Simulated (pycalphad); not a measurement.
**Effect of Al content in Mg-Al-Cu**

CALPHAD calculation (pycalphad, COST 507 light-alloy database (1999)), 1 atm. The data set is of 1999 and partly superseded. Amounts are mole fractions of atoms. Diffusion is slow at the low end, where real alloys seldom reach equilibrium.

```json
[
 {"alloy": "Mg-5.048Al-1.75Cu (wt.%)", "liquidus (°C)": "619", "first solid": "HCP_A3", "solidus (°C)": "496", "phases at 127 °C": "HCP_A3 0.93, TAU 0.07, ALMG_GAMMA under 0.01"},
 {"alloy": "Mg-7.563Al-1.745Cu (wt.%)", "liquidus (°C)": "606", "first solid": "HCP_A3", "solidus (°C)": "469", "phases at 127 °C": "HCP_A3 0.87, TAU 0.07, ALMG_GAMMA 0.06"},
 {"alloy": "Mg-10.06Al-1.741Cu (wt.%)", "liquidus (°C)": "593", "first solid": "HCP_A3", "solidus (°C)": "452", "phases at 127 °C": "HCP_A3 0.82, ALMG_GAMMA 0.12, TAU 0.07"},
 {"alloy": "Mg-19.91Al-1.724Cu (wt.%)", "liquidus (°C)": "535", "first solid": "HCP_A3", "solidus (°C)": "425", "phases at 127 °C": "HCP_A3 0.59, ALMG_GAMMA 0.35, TAU 0.07"},
 {"alloy": "Mg-29.58Al-1.707Cu (wt.%)", "liquidus (°C)": "462", "first solid": "HCP_A3", "solidus (°C)": "425", "phases at 127 °C": "ALMG_GAMMA 0.58, HCP_A3 0.35, TAU 0.07"}
]
```

Database names, with the compositions (at.%) that they take in these runs: TAU: Al 48-50 Mg 40-43 Cu 9-12; ALMG_GAMMA: Mg 59 Al 40. HCP_A3 is hcp.
